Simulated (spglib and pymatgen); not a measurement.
Space group P6₃/mmc (No. 194); a = b = 5.7264 Å, c = 19.2852 Å, α = β = 90.00°, γ = 120.00°

```csv
atom,site,symmetry,x,y,z
K,4f,3m.,0.6667,0.3333,0.0494
K,4e,3m.,0.0000,0.0000,0.1473
K,2d,-6m2,0.6667,0.3333,0.2500
As,4f,3m.,0.3333,0.6667,0.1209
Au,2c,-6m2,0.3333,0.6667,0.2500
```

Task: Which reflections appear in the electron diffraction pattern down [1 -1 0]?

Result: one of each Friedel pair, out to 0.70 1/Å (kinematic intensities, thin crystal, no double diffraction; above 0.5 % of the strongest):

```json
[
 {"hkl": "002", "g (1/Å)": "0.104", "d (Å)": "9.643", "I (%)": "6.8"},
 {"hkl": "004", "g (1/Å)": "0.207", "d (Å)": "4.821", "I (%)": "0.8"},
 {"hkl": "006", "g (1/Å)": "0.311", "d (Å)": "3.214", "I (%)": "8.2"},
 {"hkl": "110", "g (1/Å)": "0.349", "d (Å)": "2.863", "I (%)": "100"},
 {"hkl": "112", "g (1/Å)": "0.364", "d (Å)": "2.745", "I (%)": "3.8"},
 {"hkl": "1 1 -2", "g (1/Å)": "0.364", "d (Å)": "2.745", "I (%)": "3.8"},
 {"hkl": "008", "g (1/Å)": "0.415", "d (Å)": "2.411", "I (%)": "20"},
 {"hkl": "116", "g (1/Å)": "0.468", "d (Å)": "2.138", "I (%)": "5.0"},
 {"hkl": "1 1 -6", "g (1/Å)": "0.468", "d (Å)": "2.138", "I (%)": "5.0"},
 {"hkl": "0 0 10", "g (1/Å)": "0.519", "d (Å)": "1.929", "I (%)": "24"},
 {"hkl": "118", "g (1/Å)": "0.542", "d (Å)": "1.844", "I (%)": "13"},
 {"hkl": "1 1 -8", "g (1/Å)": "0.542", "d (Å)": "1.844", "I (%)": "13"},
 {"hkl": "1 1 10", "g (1/Å)": "0.625", "d (Å)": "1.600", "I (%)": "16"},
 {"hkl": "1 1 -10", "g (1/Å)": "0.625", "d (Å)": "1.600", "I (%)": "16"},
 {"hkl": "220", "g (1/Å)": "0.699", "d (Å)": "1.432", "I (%)": "28"}
]
```

Coordinates from mp-8683 of the Materials Project (computed, not measured). (spglib and pymatgen; tolerance 0.01 Å.)
